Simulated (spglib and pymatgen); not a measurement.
Film: Rb3Mn2Br7, I4/mmm (No. 139), a = b = 5.4084 Å, c = 27.8118 Å, α = β = γ = 90.00°.

Substrate: GaN, P6₃mc (No. 186), a = b = 3.1889 Å, c = 5.1924 Å, α = β = 90.00°, γ = 120.00°; face (001).

### Question
Find a small coincidence cell for low-index faces of Rb3Mn2Br7 on GaN (001), and its misfit.

### Answer
One answer among several that fit: lattice matching after Zur and McGill, cells up to 250 Å², about 3 % in length and 1 % in angle, strain as put on the film; geometry alone, chemistry at the interface ignored.

| film face | film meshes | substrate meshes | area (Å²) | side 1 (Å) | side 2 (Å) | angle (°) | strain 1 (%) | strain 2 (%) |
|---|---|---|---|---|---|---|---|---|
| (001) | 3 | 10 | 88.1 | 5.52 | 15.94 | 90.0 | +2.1 | -1.7 |
| (100) | none | – | – | – | – | – | – | – |
| (110) | none | – | – | – | – | – | – | – |
| (101) | 1 | 9 | 79.3 | 5.52 | 14.61 | 79.1 | +2.1 | +1.3 |

GaN: Coordinates from mp-804 of the Materials Project (computed, not measured).

Structure: Materials Project mp-28002, relaxed with DFT. (spglib and pymatgen; tolerance 0.01 Å.)
